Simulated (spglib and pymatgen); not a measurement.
Simulated powder pattern, Cu Kα1, λ = 1.54056 Å (kinematic, ideal powder, no thermal factors, no anomalous dispersion; the 14 strongest lines at most, above 1 %, up to 2θ = 90°):

```
2θ (°)  I/Imax (%)
------  ----------
9.04            40
17.36           42
21.11           37
21.35           43
23.36           52
25.36           52
25.55           39
26.98           44
27.59          100
27.79           93
27.99           97
28.48           42
28.81           41
28.83           59
```

Which structure gives this pattern?
A. K4Co(MoO4)3, P-1 (No. 2), a = 7.9658 Å, b = 10.0985 Å, c = 10.1689 Å, α = 93.99°, β = 106.68°, γ = 105.96°
B. K2Mn3(AsO4)3, C2/c (No. 15), a = 12.3568 Å, b = 13.0348 Å, c = 6.9974 Å, α = γ = 90.00°, β = 113.54°
C. KSbMoO5, P2₁/c (No. 14), a = 9.3058 Å, b = 11.7217 Å, c = 5.8292 Å, α = γ = 90.00°, β = 107.91°
D. K4Mn(MoO4)3, P-1 (No. 2), a = 7.9739 Å, b = 10.1278 Å, c = 10.3236 Å, α = 92.83°, β = 106.87°, γ = 106.32°

D, K4Mn(MoO4)3, P-1 (No. 2), a = 7.9739 Å, b = 10.1278 Å, c = 10.3236 Å, α = 92.83°, β = 106.87°, γ = 106.32°

Other candidates: K2Mn3(AsO4)3, DFT-relaxed, Materials Project mp-1195778; KSbMoO5, DFT-relaxed, Materials Project mp-561478; K4Co(MoO4)3, DFT-relaxed, Materials Project mp-1211822.

Structure: Materials Project mp-558825, relaxed with DFT. Worked out with spglib and pymatgen to 0.01 Å.
